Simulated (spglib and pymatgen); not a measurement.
**Gd4InIr structure problem**

Data:

```
CELL_PARAMETERS angstrom
      0.00000     6.91664     6.91664
      6.91664     0.00000     6.91664
      6.91664     6.91664     0.00000
ATOMIC_POSITIONS crystal
  Gd 0.56072 0.93928 0.56072
  Gd 0.93928 0.56072 0.93928
  Gd 0.56072 0.93928 0.93928
  Gd 0.93928 0.56072 0.56072
  Gd 0.93928 0.93928 0.56072
  Gd 0.56072 0.56072 0.93928
  Gd 0.19098 0.80902 0.19098
  Gd 0.80902 0.19098 0.80902
  Gd 0.19098 0.80902 0.80902
  Gd 0.80902 0.19098 0.19098
  Gd 0.80902 0.80902 0.19098
  Gd 0.19098 0.19098 0.80902
  Gd 0.34838 0.34838 0.34838
  Gd 0.95486 0.34838 0.34838
  Gd 0.34838 0.95486 0.34838
  Gd 0.34838 0.34838 0.95486
  In 0.58231 0.58231 0.58231
  In 0.25307 0.58231 0.58231
  In 0.58231 0.25307 0.58231
  In 0.58231 0.58231 0.25307
  Ir 0.14092 0.14092 0.14092
  Ir 0.57724 0.14092 0.14092
  Ir 0.14092 0.57724 0.14092
  Ir 0.14092 0.14092 0.57724
```

**Question.** Determine the space group and list the independent atoms.

**Answer.** Cubic, point group -43m, Pearson symbol cF96; the primitive cell holds 24 atoms. Sites, in one of the equivalent choices of origin:

Space group F-43m (No. 216); a = b = c = 13.833 Å, α = β = γ = 90.00°

```
atom  site  symmetry       x       y       z
----  ----  --------  ------  ------  ------
Gd     24g      2.mm  0.0607  0.2500  0.2500
Gd     24f      2.mm  0.0000  0.0000  0.1910
Gd     16e       .3m  0.6516  0.6516  0.6516
In     16e       .3m  0.4177  0.4177  0.4177
Ir     16e       .3m  0.8591  0.8591  0.8591
```

The structure is the DFT-relaxed one (GGA, GGA+U or r2SCAN) of Materials Project entry mp-1192794. Analysis: spglib and pymatgen, 0.01 Å.
